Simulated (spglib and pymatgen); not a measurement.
## Cs₂NaBiBr₆ in Fm-3m

Space group Fm-3m (No. 225); a = b = c = 11.650 Å, α = β = γ = 90.00°

```tsv
atom	site	symmetry	x	y	z
Cs	8c	-43m	0.2500	0.2500	0.2500
Na	4b	m-3m	0.5000	0.5000	0.5000
Bi	4a	m-3m	0.0000	0.0000	0.0000
Br	24e	4m.m	0.0000	0.0000	0.2466
```

Problem. List all atoms of the conventional cell.

Solution. 40 atoms, in fractional coordinates:

```
atom       x       y       z
----  ------  ------  ------
Cs    0.2500  0.2500  0.2500
Cs    0.2500  0.2500  0.7500
Cs    0.2500  0.7500  0.2500
Cs    0.2500  0.7500  0.7500
Cs    0.7500  0.2500  0.2500
Cs    0.7500  0.2500  0.7500
Cs    0.7500  0.7500  0.2500
Cs    0.7500  0.7500  0.7500
Na    0.0000  0.0000  0.5000
Na    0.0000  0.5000  0.0000
Na    0.5000  0.0000  0.0000
Na    0.5000  0.5000  0.5000
Bi    0.0000  0.0000  0.0000
Bi    0.0000  0.5000  0.5000
Bi    0.5000  0.0000  0.5000
Bi    0.5000  0.5000  0.0000
Br    0.0000  0.0000  0.2466
Br    0.0000  0.0000  0.7534
Br    0.0000  0.2466  0.0000
Br    0.0000  0.2534  0.5000
Br    0.0000  0.5000  0.2534
Br    0.0000  0.5000  0.7466
Br    0.0000  0.7466  0.5000
Br    0.0000  0.7534  0.0000
Br    0.2466  0.0000  0.0000
Br    0.2466  0.5000  0.5000
Br    0.2534  0.0000  0.5000
Br    0.2534  0.5000  0.0000
Br    0.5000  0.0000  0.2534
Br    0.5000  0.0000  0.7466
Br    0.5000  0.2466  0.5000
Br    0.5000  0.2534  0.0000
Br    0.5000  0.5000  0.2466
Br    0.5000  0.5000  0.7534
Br    0.5000  0.7466  0.0000
Br    0.5000  0.7534  0.5000
Br    0.7466  0.0000  0.5000
Br    0.7466  0.5000  0.0000
Br    0.7534  0.0000  0.0000
Br    0.7534  0.5000  0.5000
```

Structure: Materials Project mp-1112661, relaxed with DFT. By spglib and pymatgen, symprec 0.01 Å.
